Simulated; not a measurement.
# ZrGaSi in the AlB2 type: lattice stability ahead of a resistivity run, part 2 of 3

Question: is the lattice of ZrGaSi in the AlB2 type stable, and if so, what are its coupling constant and resistivity?

DFT PBE, scalar-relativistic, plane waves, PAW; PAW set soft_1.

So far. Step 3 (Relaxing cell and atoms): The largest force is now zero by symmetry and the largest stress component 2.3e-5 GPa. Step 4 (Tight relaxation): The largest force is now zero by symmetry and the largest stress component 0.0018 GPa, small enough for phonons. The relaxed cell has a = 4.096, c = 3.594 Å (conventional setting).

The structure was built from a prototype and need not be the compound's stable phase.

### 5. Phonons by linear response: q 2×2×2, k 4×4×4

Couplings are defined for a stable lattice alone, so phonons come first.

Contents of input.yaml:

```yaml
crystal:
  lattice:
    - [4.0964420009, -2.8816e-06, 0.0]
    - [-2.0482185049, 3.5476242787, 0.0]
    - [0.0, 0.0, 3.5936049846]
  atoms:
    - { symbol: Zr, position: [0.0, 0.0, 0.0] }
    - { symbol: Ga, position: [0.3333333333, 0.6666666667, 0.5] }
    - { symbol: Si, position: [0.6666666667, 0.3333333333, 0.5] }
kpoints:
  mp_grid: { grid: [4, 4, 4] }
hamiltonian:
  xc: pbe
  pseudopotentials: { kind: paw, paw: { folder: soft_1 } }
scf:
  occupations: { method: methfessel_paxton, width: 0.2 }
output:
  eigenvalues: true
phonons:
  method: dfpt
  qmesh: [2, 2, 2]
  temperatures: { t_max: 1000, t_step: 50 }
  qpath:
    path:
      - [[0.0, 0.0, 0.0], [0.5, 0.0, 0.0], [0.33333333, 0.33333333, 0.0], [0.0, 0.0, 0.0], [0.0, 0.0, 0.5], [0.5, 0.0, 0.5], [0.33333333, 0.33333333, 0.5], [0.0, 0.0, 0.5]]
      - [[0.5, 0.0, 0.5], [0.5, 0.0, 0.0]]
      - [[0.33333333, 0.33333333, 0.5], [0.33333333, 0.33333333, 0.0]]
    npoints: 10
```

Launch:

```sh
dft run input.yaml --threads 4 --pin off --max-ram 12288MiB --backend cpu --events-out ev --progress --plain --runs-dir out
```

Numbers of over 12 decimals in the logs are rounded to 6 here.

Log:

```text
[...]
Crystal: 3 atoms, lattice volume = 52.225 Å³
Basis set: ecut = 420 eV, 1009 PW (Γ), exchange–correlation on 60×60×50 points (8 copies of the dense FFT grid, shifted against one another)
Bands: 19, of which v1, the nominal top of the filled ones, is band 15 counted from 1 (14 counted from 0)
Symmetry: 12 space group operations
k-points: 12 of 64 (time reversal used)
[...]
SCF iter   1: F=—  HF=-8603.997858 eV  |F-HF|=—  |Δ(HF+E_count)|=         —  Δρ=3.80e-2  dr2=8.91e-1  ethr=3.10e-3  ⟨swp⟩=5.2  Hψ=1141  notcnv=0
[...]
SCF iter  10: F=-8603.722719 eV  HF=-8603.722719 eV  |F-HF|=1.82e-12  |Δ(HF+E_count)|=  3.64e-12  S|Δr|=    0.00e0  Δρ=3.43e-8  dr2=2.61e-13  ethr=1.00e-12  ⟨swp⟩=5.0  Hψ=871  notcnv=0
the search or the solves at the SCF's close seem to have found levels that the self-consistency loop had missed (the run counts 1). By its estimate they hold under 1e-12 electrons; where the run keeps them, the occupations were computed again with them
SCF 1 converged in 10 iterations: F = -8603.722719 eV  dr2 = 2.61e-13
[...]
phonons: the bands overlap, so this run is a metal and interpolates without the dipole-dipole term. If the crystal is really an insulator or semiconductor, its LO-TO splitting is missing
NSCF: frozen V_eff on 12 k-points
[...]
DFPT response loops at q = (0, 0, 0) (fractional): preconditioner auto → Kerker (q_TF=auto, 2.473 Å⁻¹) (partly filled bands, converged f_vac=0.000); β = 1.00, the filter's whole step (`scf.mixing.beta` (0.50) is not read by the response loops under this deck's `scf.mixing.preconditioner`; to damp them name `kerker` or `kerker_dos`, under which they read `scf.mixing.beta`, and type it under 1.00, their step now; both keys bind the ground state too); Broyden in place of MSR1
[...]
SCF converged after 10 iterations
Stability not checked: this state was not tested for a lower state beside it, because cold or Methfessel-Paxton smearing, or corrected tetrahedra, fill the levels in a way that the test cannot read (fill_not_monotonic; see scf.lower_state_search)
Free energy (F): -8603.722719 eV
[...]
Internal energy: -8603.716064 eV  (E = F + TS)
E sigma→0 (E₀):  -8603.721055 eV
Entropy (-TS):   -0.006655 eV (-2.218 meV/atom)
Fermi energy:    13.225919 eV
Step filling:    the computed levels leave a gap of 0.1048 eV = 0.5 smearing widths at the electron count; against every level under it full and every level over it empty, smearing changes F+E_penalty+E_count by -1.681 meV and its σ→0 estimate by -0.017 meV
[...]
--- Band table (eV; the first three rows and the last of 12) ---
  k-point 0: bands = [... 11 lower, 9.8761, 11.3228, 12.5770, 12.6195, 14.5743, 14.5743, 14.9433, 14.9433]
  k-point 1: bands = [... 11 lower, 10.5099, 10.5099, 12.3645, 12.3645, 13.1149, 13.9746, 15.1906, 15.1906]
  k-point 2: bands = [... 11 lower, 11.4721, 11.4721, 12.0159, 12.0159, 12.8887, 12.8887, 14.4840, 15.8605]
  k-point 11: bands = [... 11 lower, 9.0192, 9.1747, 10.4409, 14.1363, 14.8594, 15.2226, 16.5302, 16.7962]
--- Phonons (Γ-DFPT): 6 representative perturbations + reference (Σ response iterations 18) ---
  ASR residual: 2.820e-5 → 0.000e0 eV/Å²; symmetrization residual: 2.546e-6 eV/Å²
  ASR residual per site (eV/Å²): 1.91e-5 2.82e-5 1.00e-5
  Γ frequencies (cm⁻¹): -42.12 0.00 0.00 0.00 145.97 145.97 236.33 375.12 375.12
--- Phonons (arbitrary-q DFPT): 4 irreducible q on the 2×2×2 mesh ---
  q = [0.0000, 0.0000, 0.0000] (star 1, of the zone-centre solve; hermiticity 4.20e-7, symmetrization 1.94e-8): -42.12 -0.00 0.00 0.00 145.97 145.97 236.33 375.12 375.12
  q = [0.0000, 0.0000, -0.5000] (star 1, 6 solved perturbations in 126 linear systems a pass and spin channel, the states on 30 of 64 k-point pairs; hermiticity 5.89e-7, symmetrization 3.82e-7): 88.80 88.80 99.74 126.35 126.35 142.19 209.35 360.53 360.53
[...]
sum rule: each row above includes the acoustic sum rule's correction from the zone centre's row sums; it moved no ω² by more than (0.33 cm⁻¹)²
  mesh force constants: q→R imaginary residual 1.63e-17; ASR residual 2.820e-5 → 0.000e0 eV/Å²; symmetrization residual 1.421e-14 eV/Å²
  interpolated dispersion: 93 rows × 9 modes
  density of states and harmonic sums: on the 18×18×18 q-mesh, interpolated from the force constants of a 2×2×2 supercell (no non-analytic term)
  largest difference from the sums on the solved wave vectors: F 2.14e-1 eV, S 2.88e-4 and C_V 7.38e-5 eV/K
  zero-point energy: 0.098526 eV/cell   skipped modes (ω ≤ 0): 17, of them read as no rigid motion or as one in doubt: 14 (1.783e-2 modes/cell left out, lowest -42.12 cm⁻¹)   left out of the sums: 2.04e-3 of the cell's modes: C_V's classical limit lies that fraction below 3 k_B per atom; for a crystal, a wire or a layer, F and S can be off by more, and a phonons.interpolated_qmesh denser along its periods is the remedy for the sampling
```

Run time: 21 s. Hardware: 4 threads of Arm Neoverse V2, shared host; peak memory 0.5 GiB.

The column dr2 measures how far the density is from self-consistency, as an energy; F and HF (Harris–Foulkes) agree once it is small.

Numbers from this step:

```
share of imaginary modes in the plain interpolation between solved wavevectors : 0.0021
highest frequency, solved or plainly interpolated                              : 396.8 cm⁻¹
```

Solved on the 2×2×2 mesh alone; all other wavevectors are interpolated. The phonon branches at the labelled points (cm⁻¹):

```tsv
point	branch 1	branch 2	branch 3	branch 4	branch 5	branch 6	branch 7	branch 8	branch 9
Γ	-42	0	0	0	146	146	236	375	375
halfway	34	42	80	90	135	169	212	371	378
M	63	66	94	119	125	176	205	369	380
halfway	73	76	94	111	120	174	215	355	391
K	83	94	99	100	103	172	225	346	397
halfway	43	49	90	93	130	179	204	366	382
Γ	-42	0	0	0	146	146	236	375	375
halfway	60	60	63	99	138	138	224	368	368
A	89	89	100	126	126	142	209	360	360
halfway	57	88	114	115	133	177	203	356	374
L	-19	87	101	128	146	195	214	344	386
halfway	8	76	98	133	157	193	215	341	387
H	23	65	96	138	166	191	218	338	388
halfway	52	83	108	120	142	183	201	354	377
A	89	89	100	126	126	142	209	360	360
jump to L	-19	87	101	128	146	195	214	344	386
halfway	53	74	105	113	139	186	209	356	383
M	63	66	94	119	125	176	205	369	380
jump to H	23	65	96	138	166	191	218	338	388
halfway	58	74	92	127	141	182	222	342	392
K	83	94	99	100	103	172	225	346	397
```

The phonon branches as a text plot (rows in cm⁻¹):

```
    388 |    ***********              **********    *************
    369 |********     ****************          ****    ***
    351 |        *****             *******    ***** ****      ***
    333 |                                 ****             ***
    315 |
    296 |
    278 |
    260 |
    241 |*                ***
    223 | **     ****   **   ***         ****              ******
    205 |   * ***    * *        *********    **************
    186 |    **      ***             * *********    *****  ****
    168 |   *  ******               *     ****  **       ***   **
    150 |***            *****    ***   ***    **  *****     **
    132 |  ******     ***    ************************* ********
    113 |    ****** **             ****         ***  ******   ***
     95 |   ************      * **************** ****  **********
     77 |  **    ****   *    * **  *     **  ****** *****   *****
     58 |  * ****    ** **    *     *      **   *      ***** **
     40 | ***          *    **       **       **      *    **
     22 |***            *****             ****       *
      4 |*                *
    -15 | *              *  *          ***          *
    -33 |*                **
         Γ     M   K       Γ     A      L   H     A|L    M|H    K
```

Among the solved wavevectors the lowest mode, translations apart, is -42.1 cm⁻¹, imaginary.

### 6. Lattice stability: q 3×3×2, k 6×6×6

An imaginary mode on so few k-points may come from the sampling, so the phonons are repeated with another q and k mesh.

input.yaml: that of step 5 with these lines changed.

```diff
@@ -10,3 +10,3 @@
 kpoints:
-  mp_grid: { grid: [4, 4, 4] }
+  mp_grid: { grid: [6, 6, 6] }
 hamiltonian:
@@ -20,3 +20,3 @@
   method: dfpt
-  qmesh: [2, 2, 2]
+  qmesh: [3, 3, 2]
   temperatures: { t_max: 1000, t_step: 50 }
```

Log:

```text
[...]
Crystal: 3 atoms, lattice volume = 52.225 Å³
Basis set: ecut = 420 eV, 1009 PW (Γ), exchange–correlation on 60×60×50 points (8 copies of the dense FFT grid, shifted against one another)
Bands: 19, of which v1, the nominal top of the filled ones, is band 15 counted from 1 (14 counted from 0)
Symmetry: 12 space group operations
k-points: 28 of 216 (time reversal used)
[...]
SCF iter   1: F=—  HF=-8604.012626 eV  |F-HF|=—  |Δ(HF+E_count)|=         —  Δρ=3.84e-2  dr2=9.55e-1  ethr=3.10e-3  ⟨swp⟩=5.1  Hψ=2679  notcnv=0
[...]
SCF iter  10: F=-8603.714044 eV  HF=-8603.714044 eV  |F-HF|=0.00e0  |Δ(HF+E_count)|=  7.28e-12  S|Δr|=    0.00e0  Δρ=4.99e-8  dr2=1.22e-12  ethr=1.00e-12  ⟨swp⟩=5.0  Hψ=2138  notcnv=0
SCF 1 converged in 10 iterations: F = -8603.714044 eV  dr2 = 1.22e-12
[...]
SCF converged after 10 iterations
[...]
Free energy (F): -8603.714044 eV
[...]
Internal energy: -8603.708417 eV  (E = F + TS)
E sigma→0 (E₀):  -8603.712637 eV
Entropy (-TS):   -0.005627 eV (-1.876 meV/atom)
Fermi energy:    13.440839 eV
[...]
--- Band table (eV; the first three rows and the last of 28) ---
  k-point 0: bands = [... 11 lower, 9.8655, 11.3590, 12.5387, 12.5918, 14.6326, 14.6326, 14.9382, 14.9382]
  k-point 1: bands = [... 11 lower, 10.1498, 10.1498, 12.7042, 13.0308, 13.0308, 13.3390, 16.0909, 16.0909]
  k-point 2: bands = [... 11 lower, 10.9649, 10.9649, 11.9348, 11.9348, 13.5663, 14.2755, 14.2755, 14.8724]
  k-point 27: bands = [... 11 lower, 8.9028, 9.6205, 10.3496, 14.2432, 15.3036, 15.3171, 15.9994, 16.2592]
[...]
ASR residual: 3.072e-5 → 0.000e0 eV/Å²; symmetrization residual: 3.591e-6 eV/Å²
  ASR residual per site (eV/Å²): 3.07e-5 4.04e-6 7.56e-6
  Γ frequencies (cm⁻¹): 0.00 0.00 0.00 50.71 150.36 150.36 196.65 371.10 371.10
--- Phonons (arbitrary-q DFPT): 6 irreducible q on the 3×3×2 mesh ---
[...]
interpolated dispersion: 93 rows × 9 modes
[...]
```

The job ended after 100 s (4 threads; peak memory 0.69 GiB; 6.4 min of CPU time).

This step gave:

```yaml
share_of_imaginary_modes_in_the_plain_interpolation_between_solved_wavevectors: 0.0044
highest_frequency_solved_or_plainly_interpolated: 397.2 cm⁻¹
```

Solved on the 3×3×2 mesh alone; all other wavevectors are interpolated. The phonon branches at the labelled points (cm⁻¹):

```tsv
point	branch 1	branch 2	branch 3	branch 4	branch 5	branch 6	branch 7	branch 8	branch 9
Γ	0	0	0	51	150	150	197	371	371
halfway	34	42	82	89	144	173	184	366	377
M	58	66	86	125	128	162	197	363	381
halfway	56	78	79	103	126	156	215	351	391
K	63	70	74	98	126	146	228	342	397
halfway	28	56	86	92	136	180	184	360	382
Γ	0	0	0	51	150	150	197	371	371
halfway	8	8	72	117	136	136	209	368	368
A	-48	-48	92	129	129	157	224	365	365
halfway	56	58	103	110	129	176	203	365	376
L	61	80	95	137	139	191	212	353	384
halfway	40	85	90	147	148	194	213	350	384
H	19	85	88	156	157	197	216	347	385
halfway	49	73	103	111	137	181	201	364	378
A	-48	-48	92	129	129	157	224	365	365
jump to L	61	80	95	137	139	191	212	353	384
halfway	63	69	106	114	139	177	205	358	383
M	58	66	86	125	128	162	197	363	381
jump to H	19	85	88	156	157	197	216	347	385
halfway	34	72	80	137	142	174	223	344	391
K	63	70	74	98	126	146	228	342	397
```

The phonon branches as a text plot (rows in cm⁻¹):

```
    388 |    ***********             ***********    *************
    369 |*******       ***************          ****    ***
    351 |       *******               **********    ****   ******
    332 |
    314 |
    295 |
    277 |
    258 |
    240 |
    221 |        ****          *****    *****     ***      ******
    202 |**    **    **  ******     ****  ********   ******
    184 |  ****        **            * ***     *    ***    **
    165 |  ******    ** *        ****       *   ****   ****  **
    147 |****    ****   ****** **       ********    ***    *** **
    128 |    ******** **      ***********     ******** ****  ****
    110 |    **  *   **       *     ***         **    **       **
     91 |   ***** ******     * ******  *************** ******
     73 |  *   ******** *    **      ****      *    ******* *****
     54 |**  ********  * ****       ******     **   ***  **    **
     36 | ***        ****   *      **     *  ** **           **
     17 |***            ******     *       **              **
     -2 |*                **  *
    -20 |                                         *
    -39 |                      ****                *
         Γ     M   K       Γ     A      L   H     A|L    M|H    K
```

Lowest modes at the softest wavevector of the mesh. The modes at q = (0.000, 0.000, 0.500) (shares of kinetic energy by element, %) (negative means imaginary):

```tsv
mode	frequency (cm⁻¹)	Zr %	Ga %	Si %
1	-47.9	100	0	0
2	-47.9	100	0	0
3	91.9	0	82	18
4	128.6	0	75	25
5	128.6	0	75	25
6	156.7	100	0	0
```

Displacements in mode 2 (-47.9 cm⁻¹), the largest set to 1, in the home cell:
```
Zr1 0.00 1.00 0.00
Ga2 0.00 0.00 0.00
Si3 0.00 0.00 0.00
```

Displacements in mode 5 (128.6 cm⁻¹), the largest set to 1, in the home cell (x, y, z of the real part, then of the imaginary part):
```
Zr1  0.00  0.00  0.00  0.00  0.00  0.00
Ga2 -1.00 -0.05  0.00  0.00 -0.09  0.00
Si3 -0.91 -0.04  0.00  0.00 -0.08  0.00
```

The modes has structure finer than the step of the table below, so its rows give means over 20 cm⁻¹, whole bins alone (the curve runs from -57 to 419 cm⁻¹). Peaks (cm⁻¹: height): Ga 56.7: 0.0209, 95.6: 0.0181, 128.5: 0.0214, 206.3: 0.0210, 382.9: 0.0164; Si 194.3: 0.0215, 361.9: 0.0425, 382.9: 0.0448; Zr 53.7: 0.0342, 131.5: 0.0299, 194.3: 0.00904.

Phonopy on the run's constants, 17x17x15 mesh, Gaussian sigma 3.4 cm⁻¹. Table of modes by wavenumber; means over each step; values in 1/cm⁻¹/cell:

```tsv
wavenumber (cm⁻¹)	Ga	Si	Zr
-40	1.1e-5	5.3e-6	7.2e-4
-20	5.0e-5	1.6e-5	0.00106
0	1.4e-4	5.1e-5	4.4e-4
20	0.00247	7.1e-4	0.00524
40	0.00989	0.00172	0.0189
60	0.0170	0.00291	0.0286
80	0.00919	0.00415	0.0174
100	0.0169	0.00808	0.0157
120	0.0176	0.00804	0.0206
140	0.0139	0.00482	0.0229
160	0.00610	0.00764	0.00602
180	0.00867	0.0150	0.00535
200	0.0184	0.0148	0.00611
220	0.00965	0.00211	6.8e-4
240	1.0e-4	3.8e-6	5.6e-6
260	0	0	0
280	0	0	0
300	0	0	0
320	0	2.5e-7	0
340	3.1e-4	0.00699	1.9e-5
360	0.00650	0.0366	8.8e-5
380	0.0116	0.0321	1.1e-4
400	0.00153	0.00419	1.4e-5
```

No LO-TO term; unit eigenvectors of the mass-weighted matrix. The modes at Γ (shares of kinetic energy by element, %):

```tsv
mode	frequency (cm⁻¹)	symmetry	Zr %	Ga %	Si %
1	0.0	unnamed	48	37	15
2	0.0	unnamed	48	37	15
3	0.0	unnamed	48	37	15
4	50.7	A2''	5	47	48
5	150.4	E'	52	36	12
6	150.4	E'	52	36	12
7	196.7	A2''	47	16	37
8	371.1	E'	0	27	73
9	371.1	E'	0	27	73
```

Displacements in mode 4 (50.7 cm⁻¹), the largest set to 1:
```
Zr1  0.00  0.00  0.17
Ga2  0.00  0.00 -0.62
Si3  0.00  0.00  1.00
```

Displacements in mode 6 (150.4 cm⁻¹), the largest set to 1:
```
Zr1  0.00  1.00  0.00
Ga2  0.00 -0.95  0.00
Si3  0.00 -0.88  0.00
```

Among the solved wavevectors the lowest mode, translations apart, is -47.9 cm⁻¹, imaginary.

[end of part 2 of 3]

[Logs are printed without paths, hosts, clocks, repeated set-up lines and the standing remarks that a program may print on its own settings, such as how far it seeks lower states.]

[Hosts, paths, dates, database ids (printed as entryN), source tags and the programs' standing remarks are cut or masked in the printed files.]
